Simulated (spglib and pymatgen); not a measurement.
## CaYbInSe4: a form to analyse

CaYbInSe4: orthorhombic, a = 14.5305 Å, b = 8.3211 Å, c = 7.0640 Å, α = 90.00°, β = 90.00°, γ = 90.00°.

Q: Give the spacings of the planes (331) and (-1 3 1) and the angle between them.

A: d(331) = 2.278 Å, d(-1 3 1) = 2.542 Å, angle between normals 38.1°; both lie in the zone [0 -1 3].

Q: Give the spacings of the planes (3 -1 2) and (332) and the angle between them.

A: d(3 -1 2) = 2.699 Å, d(332) = 1.989 Å, angle between normals 64.7°; both lie in the zone [-2 0 3].

Q: Compute d for (-2 2 3) and (111) and their interplanar angle.

A: d(-2 2 3) = 1.972 Å, d(111) = 5.050 Å, angle between normals 37.6°; both lie in the zone [-1 5 -4].

Coordinates from mp-541276 of the Materials Project (computed, not measured). Worked out with spglib and pymatgen to 0.01 Å.
